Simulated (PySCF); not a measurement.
Gas-phase reaction: 2 GeH3 + 3 Cl2 = 2 GeHCl3 + 4 H

Computed with PySCF and rigid-rotor harmonic-oscillator thermochemistry at 1 bar. † marks an energy on the PBE0/def2-TZVP geometry and frequencies; other levels use their own. 6-31G* has spherical d functions here. Open shells (unrestricted): GeH3 (multiplicity 2), H (multiplicity 2); the rest are closed-shell singlets. B3LYP is the form with VWN-RPA correlation. Ge: all electrons, no relativistic terms. GeH3: computed as isolated molecules; such fragments, hydroxides, amides, oligomers or adducts are transient or little studied in the gas. The harmonic model lacks anharmonicity and excited electronic states, which grow with temperature; levels with a mode under 35 cm⁻¹ are left out.

ΔH° and ΔS° at 298 K: B3LYP/6-31G* -268 kJ, -9 J/K; BLYP/def2-TZVP† -200 kJ, -10 J/K; HF/6-31G* -501 kJ, -14 J/K; HF/def2-TZVP† -477 kJ, -10 J/K; M06-2X/def2-TZVP† -345 kJ, -10 J/K.

Task: With the heat capacities included, give log10 K (1 bar) at 500, 600, 1000, 1400, 1600 K from B3LYP/6-31G*, BLYP/def2-TZVP†, HF/6-31G*, HF/def2-TZVP†, M06-2X/def2-TZVP†.

Result: 
```csv
T (K),B3LYP/6-31G*,BLYP/def2-TZVP†,HF/6-31G*,HF/def2-TZVP†,M06-2X/def2-TZVP†
500,27.9,20.7,52.0,49.7,35.9
600,23.5,17.5,43.5,41.7,30.1
1000,15.0,11.4,27.0,25.9,19.0
1400,11.6,9.1,20.2,19.4,14.5
1600,10.6,8.4,18.1,17.5,13.2
```
